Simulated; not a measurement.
**Se on Ir(111): change of the work function**

Wanted: Δφ(θ) for Se/Ir(111), starting from the fcc site.

Calculated with an electronic-structure code; plane-wave DFT, PBE, built-in PAW.

Most raw output is cut from this account.

## (1) Set-up

The cell holds 4 atoms: 4 Ir. Cell: a = 2.715 Å, b = 2.715 Å, c = 24.651 Å, α = 90.0°, β = 90.0°, γ = 60.0°. Vacuum lies along c.

## (2) The clean slab

The bare slab comes first, as the zero from which every change is counted. The two lowest layers are held at bulk places and the upper ones relax. The dipole correction removes the false field that a one-sided slab makes across the periodic vacuum, so each face gets a flat vacuum level of its own.

File input.yaml:

```yaml
crystal:
  lattice:
    - [2.7152900398, 0.0, 0.0]
    - [1.3576450199, 2.3515101531, 0.0]
    - [0.0, 0.0, 24.6510751011]
  atoms:
    - { symbol: Ir, position: [0.0, 0.0, 0.3650956383] }
    - { symbol: Ir, position: [0.3333333333, 0.3333333333, 0.4550318794] }
    - { symbol: Ir, position: [0.6666666667, 0.6666666667, 0.5449681206] }
    - { symbol: Ir, position: [0.0, 0.0, 0.6349043617] }
kpoints:
  mp_grid: { grid: [12, 12, 1] }
hamiltonian:
  xc: pbe
scf:
  occupations: { method: fermi_dirac, width: 0.1 }
  convergence: { dr2_threshold: 1.0e-08 }
efield:
  axis: 3
  dipole_correction: true
  ramp_position: 0.97
  ramp_width: 0.06
relax:
  f_tol: 0.02
  max_steps: 60
  constraints: [{ sites: [0, 1] }]
output:
  write_potential: true
  write_density: true
  volumetric_format: npy
```

Started as:

```
> dft run input.yaml --threads 4 --pin off --max-ram 6144MiB --backend cpu --events-out ev --progress --plain --runs-dir out
```

It took 11 s on 4 threads of Intel Xeon Platinum 8375C at 2.90GHz (Ice Lake), shared host; peak memory 0.56 GiB; 37 s of CPU time.

Step by step:

```tsv
step	energy less that of the first step (eV)	largest force component (eV/Å)
1	0.0000	0.1352
2	0.0012	0.2063
3	-0.0009	0.0028
```

Relaxation step 2 was tried and not accepted.

The run keeps the 6 symmetry operations that it works with, so distortions that break them were not tested.

The atoms that moved most (Å):

```tsv
atom	dx	dy	dz	length
Ir4	0.000	0.000	-0.016	0.016
```

Final coordinates:

```xyz
4
Lattice="2.7153 0.0000 0.0000 1.3576 2.3515 0.0000 0.0000 0.0000 24.6511" Properties=species:S:1:pos:R:3
Ir    0.0000    0.0000    9.0000
Ir    1.3576    0.7838   11.2170
Ir    2.7153    1.5677   13.4315
Ir    0.0000    0.0000   15.6353
```

This step gave:

```
energy at zero smearing   : -47739.4651 eV
work function, upper face : 5.486 eV
dipole along the normal   : 2.68e-4 e·Å
```

Running mean over 2.217 Å of the planar mean; the ramp of the sawtooth is left out. Electron's electrostatic potential energy less the Fermi level against z:

```tsv
z (Å)	electron's electrostatic potential energy less the Fermi level (eV)
3.5	5.49
4.0	5.49
4.5	5.49
5.0	5.49
5.5	5.47
6.0	5.42
6.5	5.19
7.0	4.28
7.5	0.793
8.0	-5.49
8.5	-10.8
9.0	-12.7
9.5	-13.1
10.0	-13.3
10.5	-13.4
11.0	-13.5
11.5	-13.6
12.0	-13.6
12.5	-13.6
13.0	-13.6
13.5	-13.6
14.0	-13.6
14.5	-13.5
15.0	-13.3
15.5	-12.9
16.0	-11.7
16.5	-7.22
17.0	-0.753
17.5	3.68
18.0	5.04
18.5	5.38
19.0	5.46
19.5	5.48
20.0	5.48
20.5	5.49
21.0	5.49
21.5	5.49
```

The relaxation took 3 steps and lowered the energy by 9.4e-4 eV; the largest force on the free atoms ends at 0.0028 eV/Å.

The work function of the upper face is 5.49 eV.

## (3) The covered slab, k-mesh 6×6×1, coverage 0.25 ML

System of this step: Se/Ir(111). The cell holds 17 atoms: 16 Ir and 1 Se. Cell: a = 5.431 Å, b = 5.431 Å, c = 26.819 Å, α = 90.0°, β = 90.0°, γ = 60.0°. Vacuum lies along c.

The clean slab as it ended is repeated in the plane and the adsorbate is set on one face; the cell's size fixes the coverage, and the k-mesh shrinks with it to keep the sampling density about even. Adsorbate and upper layers relax, since the dipole depends on the height.

File input.yaml:

```yaml
crystal:
  lattice:
    - [5.4305800796, 0.0, 0.0]
    - [2.7152900398, 4.7030203062, 0.0]
    - [0.0, 0.0, 26.8191686175]
  atoms:
    - { symbol: Ir, position: [0.0, 0.0, 0.3355808723] }
    - { symbol: Ir, position: [0.1666666667, 0.1666666667, 0.4182465606] }
    - { symbol: Ir, position: [0.3333333333, 0.3333333333, 0.5008160158] }
    - { symbol: Ir, position: [0.0, 0.0, 0.5829890967] }
    - { symbol: Ir, position: [0.0, 0.5, 0.3355808723] }
    - { symbol: Ir, position: [0.1666666667, 0.6666666667, 0.4182465606] }
    - { symbol: Ir, position: [0.3333333333, 0.8333333333, 0.5008160158] }
    - { symbol: Ir, position: [0.0, 0.5, 0.5829890967] }
    - { symbol: Ir, position: [0.5, 0.0, 0.3355808723] }
    - { symbol: Ir, position: [0.6666666667, 0.1666666667, 0.4182465606] }
    - { symbol: Ir, position: [0.8333333333, 0.3333333333, 0.5008160158] }
    - { symbol: Ir, position: [0.5, 0.0, 0.5829890967] }
    - { symbol: Ir, position: [0.5, 0.5, 0.3355808723] }
    - { symbol: Ir, position: [0.6666666667, 0.6666666667, 0.4182465606] }
    - { symbol: Ir, position: [0.8333333333, 0.8333333333, 0.5008160158] }
    - { symbol: Ir, position: [0.5, 0.5, 0.5829890967] }
    - { symbol: Se, position: [0.1666666667, 0.1666666667, 0.6644191277] }
kpoints:
  mp_grid: { grid: [6, 6, 1] }
hamiltonian:
  xc: pbe
scf:
  occupations: { method: fermi_dirac, width: 0.1 }
  convergence: { dr2_threshold: 1.0e-08 }
efield:
  axis: 3
  dipole_correction: true
  ramp_position: 0.97
  ramp_width: 0.06
relax:
  f_tol: 0.02
  max_steps: 60
  constraints: [{ sites: [0, 1, 4, 5, 8, 9, 12, 13] }]
output:
  dos: { projected: true, e_range: [-8, 4] }
  write_potential: true
  write_density: true
  volumetric_format: npy
  elf: true
```

Run time: 1.7 min. Hardware: 4 threads; peak memory 2.9 GiB; 6.4 min of CPU time.

The steps of the relaxation:

```tsv
step	energy less that of the first step (eV)	largest force component (eV/Å)
1	0.0000	2.7200
2	-0.4663	0.6534
3	-0.4958	0.1637
4	-0.4992	0.0298
5	-0.4994	0.0065
```

The run keeps the 6 symmetry operations that it works with, so distortions that break them were not tested.

The atoms that moved most (Å):

```tsv
atom	dx	dy	dz	length
Se17	0.000	0.000	-0.273	0.273
Ir4	-0.025	-0.014	0.043	0.052
Ir12	0.025	-0.014	0.043	0.052
Ir8	0.000	0.029	0.043	0.052
Ir11	0.001	-0.001	0.011	0.011
Ir7	0.000	0.001	0.011	0.011
Ir3	-0.001	-0.001	0.011	0.011
Ir15	0.000	0.000	0.010	0.010
```

The relaxed structure:

```cif
data_structure
_symmetry_space_group_name_H-M 'P 1'
_symmetry_Int_Tables_number 1
_cell_length_a 5.4306
_cell_length_b 5.4306
_cell_length_c 26.8192
_cell_angle_alpha 90.000
_cell_angle_beta 90.000
_cell_angle_gamma 60.000
_cell_volume 684.97
loop_
_atom_site_label
_atom_site_type_symbol
_atom_site_fract_x
_atom_site_fract_y
_atom_site_fract_z
_atom_site_occupancy
Ir1 Ir 0.00000 0.00000 0.33558 1
Ir2 Ir 0.16667 0.16667 0.41825 1
Ir3 Ir 0.33318 0.33318 0.50122 1
Ir4 Ir 0.99695 0.99695 0.58461 1
Ir5 Ir 0.00000 0.50000 0.33558 1
Ir6 Ir 0.16667 0.66667 0.41825 1
Ir7 Ir 0.33318 0.83364 0.50122 1
Ir8 Ir 0.99695 0.50611 0.58461 1
Ir9 Ir 0.50000 0.00000 0.33558 1
Ir10 Ir 0.66667 0.16667 0.41825 1
Ir11 Ir 0.83364 0.33318 0.50122 1
Ir12 Ir 0.50611 0.99695 0.58461 1
Ir13 Ir 0.50000 0.50000 0.33558 1
Ir14 Ir 0.66667 0.66667 0.41825 1
Ir15 Ir 0.83333 0.83333 0.50120 1
Ir16 Ir 0.50000 0.50000 0.58288 1
Se17 Se 0.16667 0.16667 0.65425 1
```

This step gave:

- energy at zero smearing: -196428.9082 eV
- work function, upper face: 4.628 eV
- work function, lower face: 5.507 eV
- dipole along the normal: 0.1240 e·Å
- step between the vacuum levels: -0.8783 eV

Running mean over 2.217 Å of the planar mean; the ramp of the sawtooth is left out. The electron's electrostatic potential energy less the Fermi level by z:

z (Å), electron's electrostatic potential energy less the Fermi level (eV) and a bar from the least value:
```
      3.5        5.5 ##############################
      4.0        5.5 ##############################
      4.5        5.5 ##############################
      5.0        5.5 ##############################
      5.5        5.5 ##############################
      6.0        5.4 ##############################
      6.5        5.2 ##############################
      7.0        4.3 ############################
      7.5        0.8 #######################
      8.0       -5.5 #############
      8.5      -10.8 ####
      9.0      -12.7 #
      9.5      -13.1 #
     10.0      -13.3 
     10.5      -13.4 
     11.0      -13.5 
     11.5      -13.5 
     12.0      -13.5 
     12.5      -13.4 
     13.0      -13.5 
     13.5      -13.5 
     14.0      -13.4 
     14.5      -13.3 
     15.0      -13.3 
     15.5      -13.2 #
     16.0      -12.6 #
     16.5       -9.2 #######
     17.0       -3.6 ################
     17.5        0.6 ######################
     18.0        2.2 #########################
     18.5        3.0 ##########################
     19.0        3.8 ###########################
     19.5        4.4 ############################
     20.0        4.6 #############################
     20.5        4.6 #############################
     21.0        4.6 #############################
     21.5        4.6 #############################
     22.0        4.6 #############################
     22.5        4.6 #############################
     23.0        4.6 #############################
     23.5        4.6 #############################
```

The density of states has structure finer than the step of the table below, so its rows give means over 0.25 eV, whole bins alone (the curve runs from -8 to 1.98 eV). Peaks (eV: height): -5.440: 36.1, -4.120: 36.9, -3.940: 58.8, -3.370: 39.5, -3.190: 42.3, -3.040: 39.6, -2.950: 53.0.

The density of states by energy, zero at the Fermi level; means over each step:

```tsv
energy (eV)	density of states (states/eV a cell)
-7.75	3.28
-7.50	10.4
-7.25	11.4
-7.00	13.1
-6.75	17.0
-6.50	19.9
-6.25	20.9
-6.00	16.5
-5.75	13.0
-5.50	17.8
-5.25	16.7
-5.00	15.0
-4.75	21.3
-4.50	16.2
-4.25	17.6
-4.00	26.0
-3.75	21.9
-3.50	28.7
-3.25	28.8
-3.00	31.9
-2.75	16.6
-2.50	15.4
-2.25	16.1
-2.00	21.0
-1.75	17.5
-1.50	12.5
-1.25	19.7
-1.00	20.2
-0.75	20.2
-0.50	19.8
-0.25	16.2
0.00	18.0
0.25	17.3
0.50	23.4
0.75	21.6
1.00	19.9
1.25	13.7
1.50	9.94
1.75	6.17
```

Projected DOS per atom over height of the atomic layer and energy from the Fermi level. Layers: Ir4 Ir4 Ir4 Ir4 Se from below.

Ten even steps from '_' (0.12 states/eV) to '@' (2.18 states/eV), each cell a mean:
```
..______..
::::--==::
==****==::
****++==__
++----==..
**==--++..
**==--++__
++--==++..
**====++::
++----++::
##==--==::
@@****%%::
********::
==++++++++
--==++==++
--==--==::
--==--==::
--++==::__
--****==..
..++++::__
..====..__
__....____
```
Columns: height of the atomic layer (Å) from 9 to 17.5 (not evenly spaced); rows upwards: energy from the Fermi level (eV) from -7.96 to 1.95.

Electrostatic potential energy in the ca plane at fractional y = 0.167, with atoms of Ir and Se within 0.2 Å of it. With pseudopotentials it is smooth inside the atoms' cores, unlike the true potential.

Ten even steps from '0' (-44 eV) to '9' (11 eV), each cell a mean:
```
43478888889853368864368888999999999999999999
53478887888853368864468999999999999999999999
76788742368876688886689999999999999999999999
88888400027888899998899999999999999999999999
99997200016899999999999999999999999999999999
88888400027888889988889999999999999999999999
65688753468876678876679999999999999999999999
43478888889853368863368999999999999999999999
53478887888853368864468888899999999999999999
76788742368876688887778655689999999999999999
88888400027888899998887567569999999999999999
99997200016899999999886577658999999999999999
88888400027888889988887566569999999999999999
65688753468876678876678755689999999999999999
```
Columns run along c (16.0 Å, from fractional 0.32 to 0.92 of the cell; values clipped at the 3rd and 97th percentile), rows up along a (5.4 Å). Atoms in or near the plane, at fractional coordinates: Ir at (0.42, 0.17), Ir at (0.42, 0.67), Se at (0.65, 0.17).

ELF in the ca plane at fractional y = 0.167, with atoms of Ir and Se within 0.2 Å of it. It is the smooth field of the valence electrons, not physical close to the nuclei.

Values, 8 rows by 16 columns, each cell a mean:
```
0.42 0.29 0.30 0.29 0.37 0.35 0.33 0.40 0.37 0.55 0.35 0.05 0.00 0.00 0.00 0.00
0.31 0.29 0.47 0.38 0.31 0.29 0.27 0.32 0.23 0.10 0.04 0.01 0.00 0.00 0.00 0.00
0.32 0.29 0.56 0.48 0.30 0.25 0.21 0.35 0.23 0.03 0.00 0.00 0.00 0.00 0.00 0.00
0.31 0.29 0.49 0.39 0.30 0.28 0.26 0.33 0.23 0.09 0.03 0.00 0.00 0.00 0.00 0.00
0.42 0.29 0.30 0.29 0.37 0.35 0.33 0.40 0.36 0.53 0.33 0.05 0.00 0.00 0.00 0.00
0.31 0.29 0.47 0.38 0.31 0.29 0.26 0.29 0.58 0.77 0.69 0.15 0.01 0.00 0.00 0.00
0.32 0.30 0.56 0.48 0.30 0.24 0.20 0.30 0.49 0.53 0.79 0.21 0.01 0.00 0.00 0.00
0.31 0.29 0.49 0.39 0.30 0.28 0.26 0.29 0.59 0.75 0.70 0.16 0.01 0.00 0.00 0.00
```
Columns run along c (16.0 Å, from fractional 0.32 to 0.92 of the cell), rows up along a (5.4 Å). Atoms in or near the plane, at fractional coordinates: Ir at (0.42, 0.17), Ir at (0.42, 0.67), Se at (0.65, 0.17).

Valence density in the ca plane at fractional y = 0.167, with atoms of Ir and Se within 0.2 Å of it. It is the smooth field of the valence electrons, not physical close to the nuclei.

Values in e/Å³, 8 rows by 16 columns, each cell a mean:
```
 2  1  0  0  1  1  1  1  0  0  0  0  0  0  0  0
 1  0  3  1  1  1  0  1  0  0  0  0  0  0  0  0
 0  1  7  4  0  0  0  0  0  0  0  0  0  0  0  0
 1  0  3  2  1  1  0  1  0  0  0  0  0  0  0  0
 2  1  0  0  1  1  1  1  0  0  0  0  0  0  0  0
 1  0  3  1  1  1  0  1  1  2  0  0  0  0  0  0
 0  1  7  4  0  0  0  0  5 15  0  0  0  0  0  0
 1  0  3  2  1  1  0  1  1  3  0  0  0  0  0  0
```
Columns run along c (16.0 Å, from fractional 0.32 to 0.92 of the cell), rows up along a (5.4 Å). Atoms in or near the plane, at fractional coordinates: Ir at (0.42, 0.17), Ir at (0.42, 0.67), Se at (0.65, 0.17).

The relaxation took 5 steps and lowered the energy by 0.50 eV; the largest force on the free atoms ends at 0.0065 eV/Å.

By hand: a sheet of dipoles makes a step −p/(ε₀A) in the electron's potential. With e/ε₀ = 180.95 V·Å, p = 0.1240 e·Å and A = 25.54 Å², that is −180.95 × (0.1240) / 25.54 = -0.878 eV, and the two vacuum levels of the run differ by -0.878 eV.

The covered face has 4.63 eV, -0.86 eV against the clean one; the bare back face has moved by +0.01 eV, a measure of how thin the slab is.

## (4) The covered slab, k-mesh 12×12×1, coverage 1 ML

System of this step: Se/Ir(111). The cell holds 5 atoms: 4 Ir and 1 Se. Its edges and angles: a = 2.715 Å, b = 2.715 Å, c = 26.819 Å, α = 90.0°, β = 90.0°, γ = 60.0°. Vacuum lies along c.

Another coverage, to see how the dipoles act on each other as their distance changes.

input.yaml, the sections that differ from step 3:

```yaml
crystal:
  lattice:
    - [2.7152900398, 0.0, 0.0]
    - [1.3576450199, 2.3515101531, 0.0]
    - [0.0, 0.0, 26.8191686175]
  atoms:
    - { symbol: Ir, position: [0.0, 0.0, 0.3355808723] }
    - { symbol: Ir, position: [0.3333333333, 0.3333333333, 0.4182465606] }
    - { symbol: Ir, position: [0.6666666667, 0.6666666667, 0.5008160158] }
    - { symbol: Ir, position: [0.0, 0.0, 0.5829890967] }
    - { symbol: Se, position: [0.3333333333, 0.3333333333, 0.6644191277] }
kpoints:
  mp_grid: { grid: [12, 12, 1] }
relax:
  f_tol: 0.02
  max_steps: 60
  constraints: [{ sites: [0, 1] }]
output:
  write_potential: true
  write_density: true
  volumetric_format: npy
# hamiltonian, scf, efield: as in step 3
```

The job ended after 17 s (4 threads; peak memory 0.63 GiB).

The steps of the relaxation:

```tsv
step	energy less that of the first step (eV)	largest force component (eV/Å)
1	0.0000	0.4901
2	0.0033	0.2599
3	-0.0143	0.0760
4	-0.0147	0.0270
5	-0.0147	0.0003
```

Relaxation step 2 was tried and not accepted.

The run keeps the 6 symmetry operations that it works with, so distortions that break them were not tested.

The atoms that moved most (Å):

```tsv
atom	dx	dy	dz	length
Ir4	0.000	0.000	0.066	0.066
Se5	0.000	0.000	0.045	0.045
Ir3	0.000	0.000	0.008	0.008
```

Final coordinates:

```xyz
5
Lattice="2.7153 0.0000 0.0000 1.3576 2.3515 0.0000 0.0000 0.0000 26.8192" Properties=species:S:1:pos:R:3
Ir    0.0000    0.0000    9.0000
Ir    1.3576    0.7838   11.2170
Ir    2.7153    1.5677   13.4391
Ir    0.0000    0.0000   15.7008
Se    1.3576    0.7838   17.8644
```

Numbers from this step:

```
energy at zero smearing        : -53208.2776 eV
work function, upper face      : 3.645 eV
work function, lower face      : 5.500 eV
dipole along the normal        : 0.06544 e·Å
step between the vacuum levels : -1.854 eV
```

Running mean over 2.217 Å of the planar mean; the ramp of the sawtooth is left out. The electron's electrostatic potential energy less the Fermi level by z:

```tsv
z (Å)	electron's electrostatic potential energy less the Fermi level (eV)
3.5	5.50
4.0	5.50
4.5	5.50
5.0	5.49
5.5	5.48
6.0	5.42
6.5	5.19
7.0	4.29
7.5	0.782
8.0	-5.50
8.5	-10.8
9.0	-12.7
9.5	-13.1
10.0	-13.3
10.5	-13.4
11.0	-13.5
11.5	-13.5
12.0	-13.5
12.5	-13.5
13.0	-13.5
13.5	-13.4
14.0	-13.2
14.5	-12.9
15.0	-13.1
15.5	-13.5
16.0	-13.7
16.5	-12.6
17.0	-9.58
17.5	-7.53
18.0	-6.65
18.5	-4.63
19.0	-1.60
19.5	1.35
20.0	3.11
20.5	3.53
21.0	3.62
21.5	3.64
22.0	3.64
22.5	3.65
23.0	3.65
23.5	3.65
```

The relaxation took 5 steps and lowered the energy by 0.015 eV; the largest force on the free atoms ends at 3.2e-4 eV/Å.

The covered face has 3.65 eV, -1.84 eV against the clean one; the bare back face has moved by +0.01 eV, a measure of how thin the slab is.

## (5) Work function against coverage

This step: plane-wave DFT, PBE, built-in PAW; work function against coverage.

The runs are now put side by side.

Numbers from this step:

| Item | Value |
| --- | --- |
| work function of the clean face | 5.486 eV |
| largest change of the work function | -1.841 eV |

Table of work function of the covered face by coverage:

```tsv
coverage (adsorbates/nm²)	work function of the covered face (eV)
0.00	5.49
3.92	4.63
15.66	3.65
```

The dipole per adsorbate comes from the change of the cell's dipole. Coverage, by row:

```tsv
coverage (1/nm²)	coverage (ML)	work function (eV)	change (eV)	dipole per adsorbate, positive end outwards (debye)	mean height of the added atoms over the highest substrate atom (Å)
3.915	0.25	4.628	-0.858	0.59	1.868
15.66	1	3.645	-1.841	0.313	2.164
```

## (6) Results

```
work function of the clean face                        : 5.49 eV
work function at 0.25 ML                               : 4.63 eV
work function at 1 ML                                  : 3.65 eV
dipole per adsorbate at 0.25 ML, positive end outwards : 0.59 D
```

**Reading.** Se lowers the work function of Ir(111) at the lowest coverage, by 0.86 eV: the adsorbate layer has its positive end outwards. An electronegative adsorbate that lowers the work function shows that charge transfer alone doesn't fix the sign: the pushed-back electron tail of the metal and the adsorbate's own polarisation count too. At the highest coverage the adsorbates are pressed to about 2.7 Å, closer than unbonded atoms of this kind usually come, so a real layer may not reach it. The slab has 4 layers, at the tabulated experimental lattice constant, one starting site was run, and quantum-size effects of a slab this thin can reach one or two tenths of an eV.

[Logs are printed without paths, hosts, clocks, repeated set-up lines and the standing remarks that a program may print on its own settings, such as how far it seeks lower states.]

[Hosts, paths, dates, database ids (printed as entryN), source tags and the programs' standing remarks are cut or masked in the printed files.]

[Maps of the electrostatic potential energy from the program leave out the sawtooth potential of an applied field or a dipole correction, so their vacuum need not be flat; planar profiles and work functions include it.]

[The density of states shown here was stored with 400 of the rows of the run's finer table, so its peaks can read low, often by over a quarter, or be missed, and its means over a window can be off by a tenth or more.]
